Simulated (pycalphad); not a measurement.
# Freezing of Al-Zn alloys with rising Zn

All values are pycalphad results on the COST 507 light-alloy database (1999) (1 atm), not direct measurements. The database dates from 1999; later assessments differ in places, in temperatures and in the compounds included. Amounts are mole fractions of atoms.

Scheil-Gulliver runs (no diffusion in the solid, steps of 2 K) beside full equilibrium.

| alloy | liquidus (°C) | Scheil, half solid (°C) | Scheil, 80 % solid (°C) | Scheil, invariant end (°C) | liquid left at that end | equilibrium solidus (°C) |
|---|---|---|---|---|---|---|
| Al-17.55Zn (at.%) | 599 | 573 | 524 | 381 | 0.05 | 524 |
| Al-23.4Zn (at.%) | 582 | 550 | 483 | 381 | 0.08 | 491 |
| Al-70.2Zn (at.%) | 459 | at the invariant end | at the invariant end | 381 | 0.52 | 381 |
